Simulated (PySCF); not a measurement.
Gas-phase reaction: 2 SiH2F + 2 OH + 2 O2 → SiF2(OH)2 + Si(OH)4

Energies from PySCF, thermal terms from the rigid-rotor harmonic-oscillator model, ideal gas at 1 bar. † marks an energy on the PBE0/def2-TZVP geometry and frequencies; other levels use their own. MP2 freezes the core. 6-31G* has spherical d functions here. Open shells (unrestricted): SiH2F (multiplicity 2), OH (multiplicity 2), O2 (multiplicity 3); the rest are closed-shell singlets. Spin-orbit splitting is ignored; it lowers the true energy and changes the entropy of OH. B3LYP is the form with VWN-RPA correlation. SiH2F, SiF2(OH)2: computed as isolated molecules; such fragments, hydroxides, amides, oligomers or adducts are transient or little studied in the gas. MP2 isn't extrapolated to the basis-set limit.

```csv
level,"ΔH°(298 K), kJ"
B3LYP/6-31G*,-2217
HF/6-31G*,-1948
HF/def2-TZVP†,___
M06-2X/def2-TZVP†,-2527
MP2/def2-SVP†,-2369
MP2/def2-TZVPP†,___
PBE/def2-SVP,___
PBE/def2-TZVP†,-2318
PBE0/def2-QZVP†,-2389
PBE0/def2-SVP†,-2270
LDA/def2-TZVP†,___
```

Q: Fill in the missing entries.

A: 
- HF/def2-TZVP†, ΔH°(298 K), kJ: -2069
- MP2/def2-TZVPP†, ΔH°(298 K), kJ: -2595
- PBE/def2-SVP, ΔH°(298 K), kJ: -2232
- LDA/def2-TZVP†, ΔH°(298 K), kJ: -2667
